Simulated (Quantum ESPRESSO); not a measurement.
```
CsInCl3
1.0
    0.00000     5.51016     5.51016
    5.51016     0.00000     5.51016
    5.51016     5.51016     0.00000
Cs In Cl
2 2 6
Direct
  0.75000   0.75000   0.75000
  0.25000   0.25000   0.25000
  0.50000   0.50000   0.50000
  0.00000   0.00000   0.00000
  0.76988   0.23012   0.23012
  0.23012   0.76988   0.76988
  0.23012   0.76988   0.23012
  0.76988   0.23012   0.76988
  0.23012   0.23012   0.76988
  0.76988   0.76988   0.23012
```
The geometry is a computed Materials Project entry, not a measured one. It is CsInCl3 in Fm-3m; whether this form has been observed was not checked. Stability against distortions was not tested. Forces on the atoms reach 0.15 eV/Å at this level.

A lattice sum over point charges, one formal value an element (Cs +1, In +2, Cl -1), with no Sternheimer factor, costs far less than a self-consistent run. Taken along the main axis of each site's self-consistent tensor, it gives:

```tsv
site	V along that axis, point charges (a.u.)
Cl (atoms 5, 6, 7, 8, 9, 10)	0.040
```

**Question.** How do the values of a PBE PAW density (pw.x of a modified build of Quantum ESPRESSO, JTH datasets) with the all-electron reconstruction of Petrilli and co-workers compare?

**Answer.** 
```csv
site,"Vzz, PAW (a.u.)",PAW over point charges
Cl,1.318,33
```
  Cores are frozen. Against all-electron runs on small test molecules, this scheme's |Vzz| missed by −3 to −9 % on Cl.
